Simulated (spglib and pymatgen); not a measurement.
**La3(GeRh)4 in Immm**

```cif
data_Ge8La6Rh8
_chemical_formula_sum 'La6 Ge8 Rh8'
_space_group_name_H-M_alt 'Immm'
_space_group_IT_number 71
_space_group_name_Hall '-I 2 2'
_cell_length_a 4.19122
_cell_length_b 4.24862
_cell_length_c 25.34122
_cell_angle_alpha 90.000
_cell_angle_beta 90.000
_cell_angle_gamma 90.000
loop_
_space_group_symop_operation_xyz
  'x, y, z'
  '-x, -y, -z'
  '-x, -y, z'
  'x, y, -z'
  'x, -y, -z'
  '-x, y, z'
  '-x, y, -z'
  'x, -y, z'
  'x+1/2, y+1/2, z+1/2'
  '-x+1/2, -y+1/2, -z+1/2'
  '-x+1/2, -y+1/2, z+1/2'
  'x+1/2, y+1/2, -z+1/2'
  'x+1/2, -y+1/2, -z+1/2'
  '-x+1/2, y+1/2, z+1/2'
  '-x+1/2, y+1/2, -z+1/2'
  'x+1/2, -y+1/2, z+1/2'
loop_
_atom_site_label
_atom_site_type_symbol
_atom_site_symmetry_multiplicity
_atom_site_Wyckoff_symbol
_atom_site_fract_x
_atom_site_fract_y
_atom_site_fract_z
_atom_site_occupancy
La1 La 4 i 0.00000 0.00000 0.35595 1
La2 La 2 b 0.50000 0.00000 0.00000 1
Ge1 Ge 4 j 0.00000 0.50000 0.04951 1
Ge2 Ge 4 i 0.00000 0.00000 0.19906 1
Rh1 Rh 4 i 0.00000 0.00000 0.10091 1
Rh2 Rh 4 j 0.00000 0.50000 0.25014 1
```

Question: What layers does a cut along (010) meet, and what is the surface unit cell?

Answer: Surface mesh 4.191 Å × 25.341 Å, angle 90.0°, area 106.21 Å². The stacking repeats (up to a lateral shift) every 2.124 Å. Layers (atoms within 0.1 Å grouped), per mesh:

| layer | height (Å) | atoms | gap to next (Å) |
|---|---|---|---|
| 1 | 0.00 | Ge4 La3 Rh4 | 2.12 |

The structure is the DFT-relaxed one (GGA, GGA+U or r2SCAN) of Materials Project entry mp-15009. Worked out with spglib and pymatgen to 0.01 Å.
